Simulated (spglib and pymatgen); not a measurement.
This cell was written in a non-standard basis with a shifted origin.

```
CELL_PARAMETERS angstrom
     -1.77423    -6.70061    -0.82878
      2.25592     6.87291    -6.13335
      0.43440    -5.14821     9.05554
ATOMIC_POSITIONS crystal
  Ru 0.83591 0.04868 0.39084
  Ru 0.83591 0.21534 0.89084
  Tc 0.83591 0.54602 0.39084
  Tc 0.83591 0.71800 0.89084
  Tc 0.32796 0.03807 0.88288
  Tc 0.34387 0.56194 0.89880
  Tc 0.34387 0.22595 0.39880
  Tc 0.32796 0.70208 0.38288
```

Task: Reduce this cell to its standard setting and name the space group.

Result: Hexagonal, point group 6/mmm, Pearson symbol hP8; the primitive cell holds 8 atoms. Sites, in one of the equivalent choices of origin:

Space group P6₃/mmc (No. 194); a = b = 5.4755 Å, c = 4.3303 Å, α = β = 90.00°, γ = 120.00°

```csv
atom,site,symmetry,x,y,z
Tc,6h,mm2,0.1640,0.3280,0.2500
Ru,2d,-6m2,0.6667,0.3333,0.2500
```

The structure is the DFT-relaxed one (GGA, GGA+U or r2SCAN) of Materials Project entry mp-861630. By spglib and pymatgen, symprec 0.01 Å.
